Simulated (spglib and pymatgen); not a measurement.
A powder of NdHSe is hexagonal.

Simulated powder pattern, Co Kα, λ = 1.79026 Å (kinematic, ideal powder, no thermal factors, no anomalous dispersion; the 18 strongest lines at most, above 1 %, up to 2θ = 90°):

```json
[
 {"2θ (°)": "25.87", "I/Imax (%)": "8.2"},
 {"2θ (°)": "32.63", "I/Imax (%)": "100"},
 {"2θ (°)": "39.91", "I/Imax (%)": "91"},
 {"2θ (°)": "50.07", "I/Imax (%)": "31"},
 {"2θ (°)": "53.00", "I/Imax (%)": "44"},
 {"2θ (°)": "53.19", "I/Imax (%)": "14"},
 {"2θ (°)": "59.90", "I/Imax (%)": "5.2"},
 {"2θ (°)": "63.64", "I/Imax (%)": "15"},
 {"2θ (°)": "68.36", "I/Imax (%)": "19"},
 {"2θ (°)": "75.90", "I/Imax (%)": "9.5"},
 {"2θ (°)": "76.06", "I/Imax (%)": "9.4"},
 {"2θ (°)": "78.41", "I/Imax (%)": "29"},
 {"2θ (°)": "87.38", "I/Imax (%)": "14"}
]
```

Question: Assign Miller indices and find the cell.

Answer: Centring P, a = 4.0121 Å, b = 4.0121 Å, c = 7.9980 Å, α = 90.00°, β = 90.00°, γ = 120.00°. Lines: 25.87° (0002), 32.63° (1 0 -1 1), 39.91° (1 0 -1 2), 50.07° (1 0 -1 3), 53.00° (1 1 -2 0), 53.19° (0004), 59.90° (1 1 -2 2), 63.64° (2 0 -2 1), 68.36° (2 0 -2 2), 75.90° (2 0 -2 3), 76.06° (1 0 -1 5), 78.41° (1 1 -2 4), 87.38° (2 1 -3 1). The structure behind the pattern has space group P6₃/mmc (No. 194); the lines alone need not fix it.

Structure: Materials Project mp-1207192, relaxed with DFT. Worked out with spglib and pymatgen to 0.01 Å.
